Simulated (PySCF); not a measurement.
Gas-phase reaction: MgCl2 + 3 MgBr2 = 4 MgBr + 2 BrCl

Energies from PySCF, thermal terms from the rigid-rotor harmonic-oscillator model, ideal gas at 1 bar. † marks an energy on the PBE0/def2-TZVP geometry and frequencies; other levels use their own. 6-31G* has spherical d functions here. Open shells (unrestricted): MgBr (multiplicity 2); the rest are closed-shell singlets. B3LYP is the form with VWN-RPA correlation. Br: all electrons, no relativistic terms.

ωB97X-V/def2-TZVP† gives ΔH°(298 K) = 1303 kJ.

Question: What do B3LYP/6-31G*, PBE/def2-TZVP†, BLYP/def2-TZVP† give?

Answer: B3LYP/6-31G*: 1245 kJ; PBE/def2-TZVP†: 1183 kJ; BLYP/def2-TZVP†: 1188 kJ. For scale, ΔH°(298 K) is 1303 kJ at this level, 1307 kJ at ωB97M-V/def2-TZVP†, and runs from 1183 to 1344 kJ over the 19 levels computed.
